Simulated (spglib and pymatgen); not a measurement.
Space group P6₃/mcm (No. 193); a = b = 9.8493 Å, c = 6.9803 Å, α = β = 90.00°, γ = 120.00°

```
atom  site  symmetry       x       y       z
----  ----  --------  ------  ------  ------
La      6g       m2m  0.2734  0.2734  0.2500
La      4d       3.2  0.3333  0.6667  0.0000
Ag      2b      -3.m  0.0000  0.0000  0.0000
Pb      6g       m2m  0.6229  0.6229  0.2500
```

### Question
Decompose the zone-centre vibrations into irreducible representations and say which are IR or Raman active.

### Answer
Point group 6/mmm, 18 atoms in the primitive cell, 54 modes. Γ = 2A1g + 3A2g + B1g + 2B2g + 3E1g + 5E2g + 4A2u + 4B1u + 2B2u + 6E1u + 4E2u. Acoustic: A2u + E1u. IR active: 3A2u + 5E1u. Raman active: 2A1g + 3E1g + 5E2g. Silent: 3A2g + B1g + 2B2g + 4B1u + 2B2u + 4E2u. (Labels as in phonopy's character tables, standard setting.)

Coordinates from mp-1106117 of the Materials Project (computed, not measured). By spglib and pymatgen, symprec 0.01 Å.
